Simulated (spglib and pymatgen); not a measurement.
**Cs$_{2}$LiNdBr$_{6}$ structure problem**

Space group Fm-3m (No. 225); a = b = c = 11.371 Å, α = β = γ = 90.00°

```csv
atom,site,symmetry,x,y,z
Cs,8c,-43m,0.2500,0.2500,0.2500
Li,4b,m-3m,0.5000,0.5000,0.5000
Nd,4a,m-3m,0.0000,0.0000,0.0000
Br,24e,4m.m,0.0000,0.0000,0.2543
```

### Question
Treat the ions as point charges Cs +1, Li +1, Nd +3, Br -1: what are the Madelung potentials and the lattice sum per formula unit?

### Answer
Ewald energy -66.33 eV per Cs2LiNdBr6 (-6399 kJ/mol). Potentials: Cs (8c) -6.82 V, Li (4b) -11.66 V, Nd (4a) -19.71 V, Br (24e) 8.04 V (zero of potential: the cell average). This is the point-charge term alone, without repulsion, polarisation or covalency.

Coordinates from mp-1111845 of the Materials Project (computed, not measured). Analysis: spglib and pymatgen, 0.01 Å.
